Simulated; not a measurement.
The size of the site moment on metal in a series of structures.

Cell A: MnO (R-3m), 4 atoms in the cell; moments up on 1 and down on 1 atoms, k-point mesh 12×12×12 on the run's own vectors.
```
CELL_PARAMETERS angstrom
     -1.59189     2.75723     0.00000
     -3.18378     0.00000     0.00000
     -1.59189     0.91908     4.96490
ATOMIC_POSITIONS crystal
  Mn 0.00000 0.00000 0.00000
  Mn 0.50000 0.50000 0.50000
  O  0.75000 0.75000 0.75000
  O  0.25000 0.25000 0.25000
```
Directions of the spins with PBE, in the order of the atoms (0 for none): + - 0 0.

Cell B: NiO (distorted rock salt, R-3m), 4 atoms in the cell; moments up on 1 and down on 1 atoms, k-point mesh 14×14×14 on the run's own vectors.
```
CELL_PARAMETERS angstrom
     -1.48577     2.57344     0.00000
     -2.97155     0.00000     0.00000
     -1.48577     0.85781     4.82069
ATOMIC_POSITIONS crystal
  Ni 0.00000 0.00000 0.00000
  Ni 0.50000 0.50000 0.50000
  O  0.75000 0.75000 0.75000
  O  0.25000 0.25000 0.25000
```
Directions of the spins with PBE, in the order of the atoms (0 for none): + - 0 0.

Computed with an electronic-structure code (plane waves, PAW), its PAW set soft_1, cutoff 420 eV, 500 eV for r2SCAN. The structures are at rest with PBE; other levels are single points on them. HSE06 runs on coarser k-point meshes. Neutral cells; Fermi-Dirac smearing of at most 0.05 eV in the solids, energies taken to zero width. The lattices are those relaxed with PBE, so at other levels the solids can be strained, which adds to the spread. No Hubbard U is applied. No search over spin orders was made beyond those shown. A dispersion term ran beside these levels; it doesn't touch the electrons. Spin density integrated in a sphere around each atom; mean over the atoms, with the range where they differ.

**Question.** What does r2SCAN give for the size of the site moment on metal of each cell (μB)?

**Answer.** 
```
system  r2SCAN
------  ------
A         4.19
B         1.58
```

With r2SCAN the value of A exceeds that of B by 2.61 μB.

**Question.** Does the picture change with the functional?

**Answer.** 
```
cell   PBE  HSE06
----  ----  -----
A     4.04   4.26
B     1.37   1.68
```

With PBE the value of A exceeds that of B by 2.67 μB. With HSE06 the value of A exceeds that of B by 2.58 μB.

The program is a code for electronic structure.
